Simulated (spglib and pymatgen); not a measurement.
```cif
data_Ga16Ir6Yb6
_chemical_formula_sum 'Yb6 Ga16 Ir6'
_space_group_name_H-M_alt 'Immm'
_space_group_IT_number 71
_space_group_name_Hall '-I 2 2'
_cell_length_a 4.23954
_cell_length_b 9.72058
_cell_length_c 12.59641
_cell_angle_alpha 90.000
_cell_angle_beta 90.000
_cell_angle_gamma 90.000
loop_
_space_group_symop_operation_xyz
  'x, y, z'
  '-x, -y, -z'
  '-x, -y, z'
  'x, y, -z'
  'x, -y, -z'
  '-x, y, z'
  '-x, y, -z'
  'x, -y, z'
  'x+1/2, y+1/2, z+1/2'
  '-x+1/2, -y+1/2, -z+1/2'
  '-x+1/2, -y+1/2, z+1/2'
  'x+1/2, y+1/2, -z+1/2'
  'x+1/2, -y+1/2, -z+1/2'
  '-x+1/2, y+1/2, z+1/2'
  '-x+1/2, y+1/2, -z+1/2'
  'x+1/2, -y+1/2, z+1/2'
loop_
_atom_site_label
_atom_site_type_symbol
_atom_site_symmetry_multiplicity
_atom_site_Wyckoff_symbol
_atom_site_fract_x
_atom_site_fract_y
_atom_site_fract_z
_atom_site_occupancy
Yb1 Yb 2 c 0.00000 0.00000 0.50000 1
Yb2 Yb 4 i 0.00000 0.00000 0.17377 1
Ga1 Ga 8 l 0.00000 0.28903 0.37802 1
Ga2 Ga 8 l 0.00000 0.36466 0.16885 1
Ir1 Ir 2 b 0.50000 0.00000 0.00000 1
Ir2 Ir 4 g 0.00000 0.22174 0.00000 1
```

Problem. How many optical modes are there at Γ, of which symmetry, and which show in IR and Raman spectra?

Solution. Point group mmm, 14 atoms in the primitive cell, 42 modes. Γ = 6Ag + 3B1g + 3B2g + 6B3g + 2Au + 8B1u + 8B2u + 6B3u. Acoustic: B1u + B2u + B3u. IR active: 7B1u + 7B2u + 5B3u. Raman active: 6Ag + 3B1g + 3B2g + 6B3g. Silent: 2Au. (Labels as in phonopy's character tables, standard setting.)

Structure: Materials Project mp-1105061, relaxed with DFT. Worked out with spglib and pymatgen to 0.01 Å.
